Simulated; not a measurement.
**Li on Fe(100): change of the work function**

Aim: the work function of Fe(100) at several coverages of Li (hollow site), and the dipole that each adsorbate carries.

Main program and level: unnamed code; plane-wave DFT, PBE, built-in PAW, in the first sound run; inputs show where later runs differ.

Report form: the programs' logs are mostly left out.

### Step 1. The structure

The cell holds 5 atoms: 5 Fe. Its edges and angles: a = 2.870 Å, b = 2.870 Å, c = 23.740 Å, α = 90.0°, β = 90.0°, γ = 90.0°. Vacuum lies along c.

### Step 2. The clean slab

The bare slab comes first, as the zero from which every change is counted. The two lowest layers are held at bulk places and the upper ones relax. The dipole correction removes the false field that a one-sided slab makes across the periodic vacuum, so each face gets a flat vacuum level of its own.

input.yaml reads:

```yaml
crystal:
  lattice:
    - [2.87, 0.0, 0.0]
    - [0.0, 2.87, 0.0]
    - [0.0, 0.0, 23.74]
  atoms:
    - { symbol: Fe, position: [0.0, 0.0, 0.3791069924], spin: 2.5 }
    - { symbol: Fe, position: [0.5, 0.5, 0.4395534962], spin: 2.5 }
    - { symbol: Fe, position: [0.0, 0.0, 0.5], spin: 2.5 }
    - { symbol: Fe, position: [0.5, 0.5, 0.5604465038], spin: 2.5 }
    - { symbol: Fe, position: [0.0, 0.0, 0.6208930076], spin: 2.5 }
magnetization:
  spin_polarized: true
kpoints:
  mp_grid: { grid: [10, 10, 1] }
hamiltonian:
  xc: pbe
scf:
  occupations: { method: fermi_dirac, width: 0.1 }
  convergence: { dr2_threshold: 1.0e-08 }
efield:
  axis: 3
  dipole_correction: true
  ramp_position: 0.97
  ramp_width: 0.06
relax:
  f_tol: 0.02
  max_steps: 60
  constraints: [{ sites: [0, 1] }]
output:
  write_potential: true
  write_density: true
  volumetric_format: npy
```

The run is started by

```sh
dft run input.yaml --threads 4 --pin off --max-ram 12288MiB --backend cpu --events-out ev --progress --plain --runs-dir out
```

Wall time 49 s (4 threads of Arm Neoverse V2, shared host); peak memory 0.72 GiB.

The steps of the relaxation:

| step | energy less that of the first step (eV) | largest force component (eV/Å) |
| --- | --- | --- |
| 1 | 0.0000 | 0.4526 |
| 2 | -0.0150 | 0.2499 |
| 3 | -0.0212 | 0.0175 |

Forces are held to the 8 operations that the run works with; a distortion that breaks them can't arise in this run.

The atoms that moved most (Å):

| atom | dx | dy | dz | length |
| --- | --- | --- | --- | --- |
| Fe5 | 0.000 | 0.000 | -0.104 | 0.104 |
| Fe3 | 0.000 | 0.000 | -0.017 | 0.017 |
| Fe4 | 0.000 | 0.000 | -0.013 | 0.013 |

This step gave:

```
energy at zero smearing        : -22399.8095 eV
total moment                   : 13.22 μB
site moments                   : 2.971, 2.378, 2.503, 2.306, 2.918 μB
work function, upper face      : 3.856 eV
work function, lower face      : 3.830 eV
dipole along the normal        : -0.001173 e·Å
step between the vacuum levels : 0.02578 eV
```

Running mean over 1.435 Å of the planar mean; the ramp of the sawtooth is left out. Table of electron's electrostatic potential energy less the Fermi level by z:

z (Å), electron's electrostatic potential energy less the Fermi level (eV) and a bar from the least value:
```
        3        3.8 ##############################
        4        3.8 ##############################
        5        3.8 ##############################
        6        3.8 ##############################
        7        3.4 #############################
        8       -0.9 ####################
        9       -9.0 ###
       10       -9.6 ##
       11       -9.7 ##
       12       -9.6 ##
       13       -9.6 ##
       14      -10.5 
       15       -7.1 #######
       16        1.9 ##########################
       17        3.7 ##############################
       18        3.8 ##############################
       19        3.9 ##############################
       20        3.9 ##############################
```

Site moment by atom:

| atom | site moment (μB) |
| --- | --- |
| Fe1 | 2.97 |
| Fe2 | 2.38 |
| Fe3 | 2.50 |
| Fe4 | 2.31 |
| Fe5 | 2.92 |

The relaxation took 3 steps and lowered the energy by 0.021 eV; the largest force on the free atoms ends at 0.017 eV/Å.

The work function of the upper face is 3.86 eV.

### Step 3. Adsorbate added, k-mesh 5×5×1, coverage 0.25 ML

System of this step: Li/Fe(100). The cell holds 21 atoms: 20 Fe and 1 Li. Cell: a = 5.740 Å, b = 5.740 Å, c = 25.462 Å, α = 90.0°, β = 90.0°, γ = 90.0°. Vacuum lies along c.

The clean slab as it ended is repeated in the plane and the adsorbate is set on one face; the cell's size fixes the coverage, and the k-mesh shrinks with it to keep the sampling density about even. Adsorbate and upper layers relax, since the dipole depends on the height.

input.yaml reads:

```yaml
crystal:
  lattice:
    - [5.74, 0.0, 0.0]
    - [0.0, 5.74, 0.0]
    - [0.0, 0.0, 25.4615723836]
  atoms:
    - { symbol: Fe, position: [0.0, 0.0, 0.3534738493], spin: 2.97 }
    - { symbol: Fe, position: [0.25, 0.25, 0.4098332909], spin: 2.38 }
    - { symbol: Fe, position: [0.0, 0.0, 0.465519171], spin: 2.5 }
    - { symbol: Fe, position: [0.25, 0.25, 0.522025061], spin: 2.31 }
    - { symbol: Fe, position: [0.0, 0.0, 0.5748083629], spin: 2.92 }
    - { symbol: Fe, position: [0.0, 0.5, 0.3534738493], spin: 2.97 }
    - { symbol: Fe, position: [0.25, 0.75, 0.4098332909], spin: 2.38 }
    - { symbol: Fe, position: [0.0, 0.5, 0.465519171], spin: 2.5 }
    - { symbol: Fe, position: [0.25, 0.75, 0.522025061], spin: 2.31 }
    - { symbol: Fe, position: [0.0, 0.5, 0.5748083629], spin: 2.92 }
    - { symbol: Fe, position: [0.5, 0.0, 0.3534738493], spin: 2.97 }
    - { symbol: Fe, position: [0.75, 0.25, 0.4098332909], spin: 2.38 }
    - { symbol: Fe, position: [0.5, 0.0, 0.465519171], spin: 2.5 }
    - { symbol: Fe, position: [0.75, 0.25, 0.522025061], spin: 2.31 }
    - { symbol: Fe, position: [0.5, 0.0, 0.5748083629], spin: 2.92 }
    - { symbol: Fe, position: [0.5, 0.5, 0.3534738493], spin: 2.97 }
    - { symbol: Fe, position: [0.75, 0.75, 0.4098332909], spin: 2.38 }
    - { symbol: Fe, position: [0.5, 0.5, 0.465519171], spin: 2.5 }
    - { symbol: Fe, position: [0.75, 0.75, 0.522025061], spin: 2.31 }
    - { symbol: Fe, position: [0.5, 0.5, 0.5748083629], spin: 2.92 }
    - { symbol: Li, position: [0.25, 0.25, 0.6465261507] }
magnetization:
  spin_polarized: true
kpoints:
  mp_grid: { grid: [5, 5, 1] }
hamiltonian:
  xc: pbe
scf:
  occupations: { method: fermi_dirac, width: 0.1 }
  convergence: { dr2_threshold: 1.0e-08 }
efield:
  axis: 3
  dipole_correction: true
  ramp_position: 0.97
  ramp_width: 0.06
relax:
  f_tol: 0.02
  max_steps: 60
  constraints: [{ sites: [0, 1, 5, 6, 10, 11, 15, 16] }]
output:
  bader: true
  dos: { projected: true, e_range: [-8, 4] }
  write_potential: true
  write_density: true
  volumetric_format: npy
  elf: true
```

Elapsed: 10 min, on 4 threads; peak memory 4.9 GiB; 38 min of CPU time.

Relaxation path:

| step | energy less that of the first step (eV) | largest force component (eV/Å) |
| --- | --- | --- |
| 1 | 0.0000 | 0.1832 |
| 2 | -0.0094 | 0.1185 |
| 3 | -0.0226 | 0.0505 |
| 4 | -0.0239 | 0.0208 |
| 5 | -0.0240 | 0.0023 |

Forces are held to the 8 operations that the run works with; a distortion that breaks them can't arise in this run.

The atoms that moved most (Å):

| atom | dx | dy | dz | length |
| --- | --- | --- | --- | --- |
| Li21 | 0.000 | 0.000 | -0.064 | 0.064 |
| Fe20 | 0.044 | 0.044 | -0.010 | 0.063 |
| Fe15 | 0.044 | -0.044 | -0.010 | 0.063 |
| Fe10 | -0.044 | 0.044 | -0.010 | 0.063 |
| Fe5 | -0.044 | -0.044 | -0.010 | 0.063 |
| Fe4 | 0.000 | 0.000 | 0.062 | 0.062 |
| Fe19 | 0.000 | 0.000 | -0.047 | 0.047 |
| Fe18 | -0.011 | -0.011 | 0.000 | 0.015 |

The relaxed structure:

```xyz
21
Lattice="5.7400 0.0000 0.0000 0.0000 5.7400 0.0000 0.0000 0.0000 25.4616" Properties=species:S:1:pos:R:3
Fe    0.0000    0.0000    9.0000
Fe    1.4350    1.4350   10.4350
Fe    0.0106    0.0106   11.8525
Fe    1.4350    1.4350   13.3531
Fe   -0.0438   -0.0438   14.6256
Fe    0.0000    2.8700    9.0000
Fe    1.4350    4.3050   10.4350
Fe    0.0106    2.8594   11.8525
Fe    1.4350    4.3050   13.2838
Fe   -0.0438    2.9138   14.6256
Fe    2.8700    0.0000    9.0000
Fe    4.3050    1.4350   10.4350
Fe    2.8594    0.0106   11.8525
Fe    4.3050    1.4350   13.2838
Fe    2.9138   -0.0438   14.6256
Fe    2.8700    2.8700    9.0000
Fe    4.3050    4.3050   10.4350
Fe    2.8594    2.8594   11.8525
Fe    4.3050    4.3050   13.2450
Fe    2.9138    2.9138   14.6256
Li    1.4350    1.4350   16.3971
```

This step gave:

| Property | Result |
| --- | --- |
| energy at zero smearing | -89804.1990 eV |
| total moment | 52.05 μB |
| work function, upper face | 2.861 eV |
| work function, lower face | 3.829 eV |
| dipole along the normal | 0.1763 e·Å |
| step between the vacuum levels | -0.9682 eV |

Running mean over 1.435 Å of the planar mean; the ramp of the sawtooth is left out. The electron's electrostatic potential energy less the Fermi level by z:

| z (Å) | electron's electrostatic potential energy less the Fermi level (eV) |
| --- | --- |
| 3.0 | 3.83 |
| 3.5 | 3.83 |
| 4.0 | 3.83 |
| 4.5 | 3.83 |
| 5.0 | 3.82 |
| 5.5 | 3.82 |
| 6.0 | 3.79 |
| 6.5 | 3.70 |
| 7.0 | 3.40 |
| 7.5 | 2.43 |
| 8.0 | -0.887 |
| 8.5 | -5.86 |
| 9.0 | -9.01 |
| 9.5 | -9.59 |
| 10.0 | -9.60 |
| 10.5 | -9.63 |
| 11.0 | -9.71 |
| 11.5 | -9.68 |
| 12.0 | -9.57 |
| 12.5 | -9.52 |
| 13.0 | -9.63 |
| 13.5 | -10.2 |
| 14.0 | -10.6 |
| 14.5 | -9.81 |
| 15.0 | -6.99 |
| 15.5 | -2.45 |
| 16.0 | 0.807 |
| 16.5 | 1.67 |
| 17.0 | 2.07 |
| 17.5 | 2.51 |
| 18.0 | 2.73 |
| 18.5 | 2.81 |
| 19.0 | 2.84 |
| 19.5 | 2.85 |
| 20.0 | 2.86 |
| 20.5 | 2.86 |
| 21.0 | 2.86 |
| 21.5 | 2.86 |
| 22.0 | 2.86 |

The density of states has structure finer than the step of the table below, so its rows give means over 0.25 eV, whole bins alone (the curve runs from -8 to 1.98 eV). Peaks (eV: height): total -3.220: 69.7, -2.440: 65.9, -1.620: 64.1, -1.470: 55.8, -1.350: 100, -1.140: 91.4, -1.080: 74.4; up -3.220: 65.4, -2.440: 51.6, -1.350: 54.8, -1.200: 46.6, -1.140: 60.4, -1.080: 47.3, -0.930: 41.7; down -1.620: 55.0, -1.350: 45.3, 1.290: 42.7, 1.500: 36.8, 1.740: 52.5, 1.830: 41.9, 1.890: 47.8.

Table of density of states by energy, zero at the Fermi level; means over each step; values in states/eV a cell:

| energy (eV) | total | up | down |
| --- | --- | --- | --- |
| -7.75 | 0.771 | 0.654 | 0.118 |
| -7.50 | 1.30 | 0.620 | 0.682 |
| -7.25 | 1.55 | 0.940 | 0.611 |
| -7.00 | 1.93 | 0.940 | 0.986 |
| -6.75 | 1.26 | 0.460 | 0.804 |
| -6.50 | 0.718 | 0.283 | 0.435 |
| -6.25 | 2.97 | 2.78 | 0.192 |
| -6.00 | 3.14 | 0.749 | 2.39 |
| -5.75 | 3.20 | 2.16 | 1.04 |
| -5.50 | 2.66 | 1.15 | 1.51 |
| -5.25 | 5.47 | 3.74 | 1.74 |
| -5.00 | 3.73 | 2.81 | 0.913 |
| -4.75 | 8.80 | 6.56 | 2.24 |
| -4.50 | 15.0 | 12.8 | 2.21 |
| -4.25 | 17.0 | 15.8 | 1.16 |
| -4.00 | 21.8 | 18.6 | 3.21 |
| -3.75 | 27.0 | 22.1 | 4.84 |
| -3.50 | 25.5 | 20.5 | 4.94 |
| -3.25 | 38.5 | 34.2 | 4.29 |
| -3.00 | 25.7 | 19.6 | 6.01 |
| -2.75 | 34.9 | 25.7 | 9.23 |
| -2.50 | 41.7 | 27.3 | 14.4 |
| -2.25 | 30.8 | 18.7 | 12.1 |
| -2.00 | 29.6 | 20.5 | 9.09 |
| -1.75 | 35.4 | 23.6 | 11.7 |
| -1.50 | 42.0 | 20.8 | 21.2 |
| -1.25 | 63.8 | 40.2 | 23.6 |
| -1.00 | 56.5 | 33.7 | 22.8 |
| -0.75 | 38.8 | 18.7 | 20.1 |
| -0.50 | 26.8 | 12.4 | 14.3 |
| -0.25 | 20.5 | 10.5 | 10.0 |
| 0.00 | 25.6 | 6.13 | 19.5 |
| 0.25 | 23.7 | 4.67 | 19.1 |
| 0.50 | 17.3 | 1.95 | 15.4 |
| 0.75 | 22.4 | 6.78 | 15.6 |
| 1.00 | 21.5 | 2.64 | 18.9 |
| 1.25 | 33.2 | 2.92 | 30.3 |
| 1.50 | 32.1 | 4.87 | 27.2 |
| 1.75 | 36.3 | 3.15 | 33.1 |

Projected DOS per atom over height of the atomic layer and energy from the Fermi level. Layers: Fe4 Fe4 Fe4 Fe4 Fe4 Li from below.

Ten even steps from '0' (0.00 states/eV) to '9' (3.06 states/eV), each cell a mean:
```
466641
554440
422241
512140
422240
354530
599960
598970
644360
744470
834460
546450
432330
333330
123210
000000
000000
000000
000000
000000
000000
000000
```
Columns: height of the atomic layer (Å) from 9 to 16.4 (not evenly spaced); rows upwards: energy from the Fermi level (eV) from -7.96 to 1.95.

Projected DOS per atom, spin up over height of the atomic layer and energy from the Fermi level. Layers: Fe4 Fe4 Fe4 Fe4 Fe4 Li from below.

Values in states/eV, 22 rows by 6 columns, each cell a mean:
```
0.08 0.11 0.13 0.11 0.11 0.32
0.07 0.12 0.08 0.13 0.07 0.16
0.14 0.19 0.15 0.20 0.15 0.15
0.10 0.22 0.12 0.21 0.10 0.14
0.15 0.38 0.49 0.50 0.21 0.09
0.30 0.96 0.83 1.16 0.46 0.03
0.65 2.03 1.78 2.00 0.91 0.06
0.93 1.84 1.44 1.77 1.28 0.08
1.73 0.87 0.93 0.54 1.43 0.11
1.65 0.53 0.77 0.57 1.90 0.05
2.21 0.79 0.94 0.73 1.61 0.05
1.55 1.04 1.49 1.19 1.50 0.02
1.18 0.96 0.50 0.86 0.94 0.01
0.95 0.86 0.91 0.86 0.91 0.03
0.37 0.55 0.81 0.58 0.39 0.03
0.12 0.20 0.20 0.20 0.12 0.01
0.07 0.11 0.09 0.11 0.07 0.01
0.05 0.09 0.08 0.09 0.05 0.01
0.05 0.09 0.07 0.08 0.05 0.01
0.01 0.04 0.05 0.04 0.02 0.00
0.02 0.05 0.07 0.05 0.02 0.00
0.01 0.03 0.04 0.03 0.01 0.00
```
Columns: height of the atomic layer (Å) from 9 to 16.4 (not evenly spaced); rows upwards: energy from the Fermi level (eV) from -7.96 to 1.95.

Projected DOS per atom, spin down over height of the atomic layer and energy from the Fermi level. Layers: Fe4 Fe4 Fe4 Fe4 Fe4 Li from below.

Ten even steps from '0' (0.00 states/eV) to '9' (1.92 states/eV), each cell a mean:
```
699960
876660
623260
812160
621260
333331
555540
455650
132220
233320
122220
011110
011100
000000
000000
000000
000000
000000
000000
000000
000000
000000
```
Columns: height of the atomic layer (Å) from 9 to 16.4 (not evenly spaced); rows upwards: energy from the Fermi level (eV) from -7.96 to 1.95.

Site moment by atom:

| atom | site moment (μB) |
| --- | --- |
| Fe1 | 2.97 |
| Fe2 | 2.36 |
| Fe3 | 2.49 |
| Fe4 | 2.34 |
| Fe5 | 2.80 |
| Fe6 | 2.97 |
| Fe7 | 2.38 |
| Fe8 | 2.49 |
| Fe9 | 2.28 |
| Fe10 | 2.80 |
| Fe11 | 2.97 |
| Fe12 | 2.38 |
| Fe13 | 2.49 |
| Fe14 | 2.28 |
| Fe15 | 2.80 |
| Fe16 | 2.97 |
| Fe17 | 2.39 |
| Fe18 | 2.49 |
| Fe19 | 2.25 |
| Fe20 | 2.80 |
| Li21 | -0.02 |

Spin density in the ca plane at fractional y = 0.250, with atoms of Fe and Li within 0.2 Å of it.

Ten even steps from '0' (0.0 e/Å³) to '9' (4.7 e/Å³), each cell a mean:
```
00000000000000000000000000000000000000000000
00000000000000000000000000000000000000000000
00000001430000024200000000000000000000000000
00000004961000159400000000000000000000000000
00000001420000024200000000000000000000000000
00000000000000000000000000000000000000000000
00000000000000000000000000000000000000000000
00000000000000000000000000000000000000000000
00000000000000000000000000000000000000000000
00000000210000002100000000000000000000000000
00000003851000038410000000000000000000000000
00000003851000038410000000000000000000000000
00000000210000002100000000000000000000000000
00000000000000000000000000000000000000000000
00000000000000000000000000000000000000000000
```
Columns run along c (16.0 Å, from fractional 0.30 to 0.92 of the cell), rows up along a (5.7 Å). Atoms in or near the plane, at fractional coordinates: Fe at (0.41, 0.25), Fe at (0.52, 0.25), Fe at (0.41, 0.75), Fe at (0.52, 0.75), Li at (0.64, 0.25).

Electrostatic potential energy in the ca plane at fractional y = 0.250, with atoms of Fe and Li within 0.2 Å of it. With pseudopotentials it is smooth inside the atoms' cores, unlike the true potential.

Values in eV, 8 rows by 16 columns, each cell a mean:
```
  6   4  -1  -5   4  -3  -2   5   6   6   6   6   6   6   6   6
  7   6 -23 -36   1 -31 -29   5   7   7   6   6   6   6   6   6
  6   5 -18 -30   2 -25 -23   5   7   7   6   6   6   6   6   6
  6   4   2   1   4   2   2   5   6   5   6   6   6   6   6   6
  6   4  -1  -4   4  -2  -3   5   3   1   4   5   6   6   6   6
  7   6 -23 -36   2 -28 -32   4 -10 -16   3   5   6   6   6   6
  6   5 -18 -29   3 -22 -26   4  -6 -11   3   5   6   6   6   6
  6   4   2   1   4   2   2   4   4   3   5   6   6   6   6   6
```
Columns run along c (16.0 Å, from fractional 0.30 to 0.92 of the cell; values clipped at the 3rd and 97th percentile), rows up along a (5.7 Å). Atoms in or near the plane, at fractional coordinates: Fe at (0.41, 0.25), Fe at (0.52, 0.25), Fe at (0.41, 0.75), Fe at (0.52, 0.75), Li at (0.64, 0.25).

Valence density in the ca plane at fractional y = 0.250, with atoms of Fe and Li within 0.2 Å of it. It is the smooth field of the valence electrons, not physical close to the nuclei.

Ten steps, logarithmic in the rise over the least value, from '0' (0 e/Å³) to '9' (28 e/Å³), each cell a mean:
```
00001111111111111111100000000000000000000000
00001113432111234311100000000000000000000000
00000126874111378631000000000000000000000000
00000138985111489841000000000000000000000000
00000126874111378631000000000000000000000000
00001113432111234311100000000000000000000000
00001111111111111111100000000000000000000000
00001111111111111111100000000000000000000000
00001112221111122211100000000000000000000000
00001124653111256521100022000000000000000000
00000137985111379841100266200000000000000000
00000137985111379841100266200000000000000000
00001124653111246521100022000000000000000000
00001111221111112211100000000000000000000000
00001111111111111111100000000000000000000000
```
Columns run along c (16.0 Å, from fractional 0.30 to 0.92 of the cell), rows up along a (5.7 Å). Atoms in or near the plane, at fractional coordinates: Fe at (0.41, 0.25), Fe at (0.52, 0.25), Fe at (0.41, 0.75), Fe at (0.52, 0.75), Li at (0.64, 0.25).

The relaxation took 5 steps and lowered the energy by 0.024 eV; the largest force on the free atoms ends at 0.0023 eV/Å.

By hand: a sheet of dipoles makes a step −p/(ε₀A) in the electron's potential. With e/ε₀ = 180.95 V·Å, p = 0.1763 e·Å and A = 32.95 Å², that is −180.95 × (0.1763) / 32.95 = -0.968 eV, and the two vacuum levels of the run differ by -0.968 eV.

The covered face has 2.86 eV, -1.00 eV against the clean one; the bare back face has moved by -0.00 eV, a measure of how thin the slab is.

(Part 1 of 3 ends here.)

[Logs are printed without paths, hosts, clocks, repeated set-up lines and the standing remarks that a program may print on its own settings, such as how far it seeks lower states.]

[Hosts, paths, dates, database ids (printed as entryN), source tags and the programs' standing remarks are cut or masked in the printed files.]

[Maps of the electrostatic potential energy from the program leave out the sawtooth potential of an applied field or a dipole correction, so their vacuum need not be flat; planar profiles and work functions include it.]
